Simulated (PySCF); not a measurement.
Gas-phase reaction: 4 SiH3I + Si ⇌ SiI4 + 4 SiH3

Computed with PySCF and rigid-rotor harmonic-oscillator thermochemistry at 1 bar. † marks an energy on the PBE0/def2-TZVP geometry and frequencies; other levels use their own. Open shells (unrestricted): Si (multiplicity 3), SiH3 (multiplicity 2); the rest are closed-shell singlets. Spin-orbit splitting is ignored; it lowers the true energy and changes the entropy of Si. I: scalar-relativistic def2 core potential, no spin-orbit coupling.

BLYP/def2-TZVP† gives ΔH°(298 K) = 227 kJ.

Problem. What do PBE/def2-SVP, r2SCAN/def2-TZVP†, M06-2X/def2-TZVP† give?

Solution. PBE/def2-SVP: 195 kJ; r2SCAN/def2-TZVP†: 179 kJ; M06-2X/def2-TZVP†: 223 kJ. For scale, ΔH°(298 K) is 227 kJ at this level, 253 kJ at ωB97M-V/def2-TZVP†, and runs from 179 to 392 kJ over the 17 levels computed.
